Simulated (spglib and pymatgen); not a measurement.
## MnCu2SnS4 structure problem

```yaml
crystal:
  lattice:
    - [-2.75313, 2.75313, 5.41761]
    - [2.75313, -2.75313, 5.41761]
    - [2.75313, 2.75313, -5.41761]
  atoms:
    - { symbol: Mn, position: [0.00000, 0.00000, 0.00000] }
    - { symbol: Cu, position: [0.75000, 0.25000, 0.50000] }
    - { symbol: Cu, position: [0.25000, 0.75000, 0.50000] }
    - { symbol: Sn, position: [0.50000, 0.50000, 0.00000] }
    - { symbol: S, position: [0.37920, 0.88998, 0.00000] }
    - { symbol: S, position: [0.11002, 0.11002, 0.48922] }
    - { symbol: S, position: [0.88998, 0.37920, 0.00000] }
    - { symbol: S, position: [0.62080, 0.62080, 0.51078] }
```

Q: Compute the reciprocal basis b1, b2, b3 (a_i·b_j = 2π δ_ij).

A: rows in 1/Å:
```
0.0000  1.1411  0.5799
1.1411  0.0000  0.5799
1.1411  1.1411  0.0000
```

Zone volume 1.510 Å⁻³.

Q: How many irreducible k-points remain of a Γ-centred 12×12×12 mesh, with time reversal?

A: 163 of 1728.

Structure: Materials Project mp-19722, relaxed with DFT. Worked out with spglib and pymatgen to 0.01 Å.
